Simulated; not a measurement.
Unnamed-code run on CuGaSe2 (C2, 8 atoms in the cell): self-consistent single point.

Level of theory: PBE (plane waves, PAW; the unnamed code).

The change in words: lattice scaled by 0.98; kpoints.mp_grid.grid: 3 3 3 → 4 4 4. Reference geometry:
```xyz
8
Lattice="-2.7910 2.7910 5.4825 2.7910 -2.7910 5.4825 2.7910 2.7910 -5.4825" Properties=species:S:1:pos:R:3 pbc="T T T"
Ga     0.0000     0.0000     5.5324
Ga     2.7910     0.0000     2.7412
Cu     0.0000     0.0000     0.0000
Cu     0.0000     2.7910     2.7412
Se     1.3955     1.3955     6.8531
Se     1.3955    -1.3955     4.1118
Se     1.3955     1.3955     1.3706
Se    -1.3955     1.3955     4.1118
```

Reference input (self-consistent single point, DFT, PBE, plane waves, default PAW files): basis.ecutwfc = 30.9 Ry; kpoints.mp_grid.grid = 3 3 3; hamiltonian.xc = pbe; hamiltonian.pseudopotentials = {kind: paw} (the program's default PAW files); scf.occupations.method = fermi_dirac; scf.occupations.width = 0.0007 Ry. This run's input differs from it in these lines:

Input for the unnamed code:
```diff
@@ -2,5 +2,5 @@
   lattice:
-    - [-2.790975, 2.790975, 5.482450]
-    - [2.790975, -2.790975, 5.482450]
-    - [2.790975, 2.790975, -5.482450]
+    - [-2.735156, 2.735156, 5.372801]
+    - [2.735156, -2.735156, 5.372801]
+    - [2.735156, 2.735156, -5.372801]
   atoms:
@@ -17,3 +17,3 @@
 kpoints:
-  mp_grid: { grid: [3, 3, 3] }
+  mp_grid: { grid: [4, 4, 4] }
 hamiltonian:
```

Output (repeated stretches shortened):

```
SCF iter   1: F=—  HF=-42695.918399 eV  |F-HF|=—  |Δ(HF+E_count)|=         —  Δρ=7.01e-4  dr2=1.06e-3  ethr=1.77e-3  ⟨swp⟩=6.0  Hψ=6550  notcnv=0  defer=1
all-band conjugate gradients solve this SCF's bands
preconditioner: auto → Resta (q_TF=auto, 2.627 Å⁻¹)
SCF iter   2: F=—  HF=-42695.919238 eV  |F-HF|=—  |Δ(HF+E_count)|=   8.39e-4  Δρ=4.53e-4  dr2=2.59e-4  ethr=8.31e-7  ⟨swp⟩=3.0  Hψ=4217  notcnv=0  defer=164
   [... lines left out ...]
SCF iter   4: F=—  HF=-42695.919284 eV  |F-HF|=—  |Δ(HF+E_count)|=   6.73e-6  Δρ=1.75e-4  dr2=3.21e-5  ethr=1.65e-7  ⟨swp⟩=2.0  Hψ=3203  notcnv=0  defer=164
SCF iter   5: F=—  HF=-42695.919359 eV  |F-HF|=—  |Δ(HF+E_count)|=   7.47e-5  Δρ=5.31e-5  dr2=4.13e-6  ethr=2.51e-8  ⟨swp⟩=2.0  Hψ=2548  notcnv=0  defer=164
SCF iter   6: F=—  HF=-42695.919362 eV  |F-HF|=—  |Δ(HF+E_count)|=   2.89e-6  Δρ=1.85e-5  dr2=6.73e-7  ethr=3.23e-9  ⟨swp⟩=2.0  Hψ=2307  notcnv=0  defer=164
SCF iter   7: F=-42695.919362 eV  HF=-42695.919362 eV  |F-HF|=3.82e-8  |Δ(HF+E_count)|=   6.44e-7  Δρ=7.34e-6  dr2=8.65e-8  ethr=7.81e-11  ⟨swp⟩=8.0  Hψ=9131  notcnv=0
SCF 1 converged in 7 iterations: F = -42695.919362 eV  dr2 = 8.65e-8
Free energy (F): -42695.919362 eV
Internal energy: -42695.919362 eV  (E = F + TS)
E sigma→0 (E₀):  -42695.919362 eV
Fermi energy:    10.338084 eV
--- Forces (eV/Å), atoms counted from 1 ---
  atom   1  Ga     0.00000000     0.00000000    -0.56929541
  atom   2  Ga     0.00000000     0.00000000     0.09900660
  atom   3  Cu     0.00000000     0.00000000    -0.04246985
  atom   4  Cu     0.00000000     0.00000000     0.02898967
  atom   5  Se     0.66865716     0.14234207     0.12404431
  atom   6  Se    -0.12630892    -0.38694399     0.11784290
  atom   7  Se    -0.66865716    -0.14234207     0.12404431
  atom   8  Se     0.12630892     0.38694399     0.11784290
--- Stress (GPa, compression-positive) ---
        9.837124       0.612782       0.000000
        0.612782       9.854100       0.000000
        0.000000       0.000000       9.848457
  P = ⅓ Tr σ = 9.8466 GPa (98.466 kbar)
  The stress holds the Pulay correction. Without it, at fixed plane waves, as pw.x and ABINIT print it: P = 9.8019 GPa
```

The run converged in 7 iterations. Against the reference run the free energy rises by 49.9 meV/atom, the pressure goes from 4.25 to 9.85 GPa, the largest force goes from 0.517 to 0.695 eV/Å and the gap on the mesh goes from 0.306 to 0.605 eV.

The starting cell has typed, rounded lattice constants, without a prior relaxation at this level. Its lattice was rescaled by up to half a per cent. One atom was moved a little off its site on purpose. For this run, on top of that: lattice scaled by 0.98. With a pressure of about 10 GPa the cell is away from its equilibrium volume at this level. The unnamed code's pressure includes its estimate of the finite-basis (Pulay) stress.
